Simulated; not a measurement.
System: Be3, charge 0, multiplicity 1. SMILES: [Be]1[Be][Be]1
Geometry: optimised at B3LYP-D3(BJ)/def2-TZVP.

Quantity: atomisation energy (electronic, to ground-state atoms), in kJ/mol. Correlated levels leave the core frozen unless marked. Open shells are spin-unrestricted. No spin-orbit coupling. Non-relativistic. Basis-set limits of correlation are two-point, X^-3; Hartree-Fock from the larger set.

| level | program | atomisation energy (kJ/mol) |
|---|---|---|
| HF/6-31G | unnamed code | -7.5 |
| B97M-V/def2-TZVPD | unnamed code | 137.3 |

The program attaches cautions to a run behind HF/6-31G: large difference.

Task: Estimate the value at CCSD(T)/CBS(def2-TZVPPD,def2-QZVPPD) as computed with an electronic-structure code.

Result: 106.5 kJ/mol
